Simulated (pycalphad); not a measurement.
Source of the numbers: pycalphad with the COST 507 light-alloy database (1999); pressure 1 atm. These are 1990s assessments: newer ones move some temperatures and phases. Amounts are mole fractions of atoms.

Give the equilibrium state of Al-0.74Mg-0.86Cu (at.%) at 602 °C.

FCC_A1, fraction 0.993, with 0.73 Mg, 0.81 Cu at.%; LIQUID, fraction 0.007, with 2.6 Mg, 7.9 Cu at.%.

Give the equilibrium state of Al-0.74Mg-0.86Cu (at.%) at 302 °C.

FCC_A1, fraction 0.980, with 0.64 Mg, 0.23 Cu at.%; ALCU_THETA, fraction 0.016, with no Mg, 33.1 Cu at.%; SPHASE, fraction 0.005, with 25.0 Mg, 25.0 Cu at.%.

Database names, with the compositions (at.%) that they take in these runs: ALCU_THETA: Al 67 Cu 33; SPHASE: Al 50 Mg 25 Cu 25. FCC_A1 is fcc. An entry "none" or "no" means that the model of the phase leaves that element out.
